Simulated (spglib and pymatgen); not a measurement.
Space group I4/mmm (No. 139); a = 7.6294 Å, b = 7.6294 Å, c = 11.1208 Å, α = 90.00°, β = 90.00°, γ = 90.00°

| atom | site | symmetry | x | y | z |
|---|---|---|---|---|---|
| Cs | 4d | -4m2 | 0.0000 | 0.5000 | 0.2500 |
| Hg | 2b | 4/mmm | 0.0000 | 0.0000 | 0.5000 |
| Pd | 2a | 4/mmm | 0.0000 | 0.0000 | 0.0000 |
| Cl | 4e | 4mm | 0.0000 | 0.0000 | 0.2874 |
| Cl | 8h | m.2m | 0.2172 | 0.2172 | 0.0000 |

Task: Generate every atomic position in the conventional cell.

Result: 20 atoms, in fractional coordinates:

```tsv
atom	x	y	z
Cs	0.0000	0.5000	0.2500
Cs	0.0000	0.5000	0.7500
Cs	0.5000	0.0000	0.2500
Cs	0.5000	0.0000	0.7500
Hg	0.0000	0.0000	0.5000
Hg	0.5000	0.5000	0.0000
Pd	0.0000	0.0000	0.0000
Pd	0.5000	0.5000	0.5000
Cl	0.0000	0.0000	0.2874
Cl	0.0000	0.0000	0.7126
Cl	0.5000	0.5000	0.2126
Cl	0.5000	0.5000	0.7874
Cl	0.2172	0.2172	0.0000
Cl	0.2172	0.7828	0.0000
Cl	0.2828	0.2828	0.5000
Cl	0.2828	0.7172	0.5000
Cl	0.7172	0.2828	0.5000
Cl	0.7172	0.7172	0.5000
Cl	0.7828	0.2172	0.0000
Cl	0.7828	0.7828	0.0000
```

Structure: Materials Project mp-1079232, relaxed with DFT. Analysis: spglib and pymatgen, 0.01 Å.
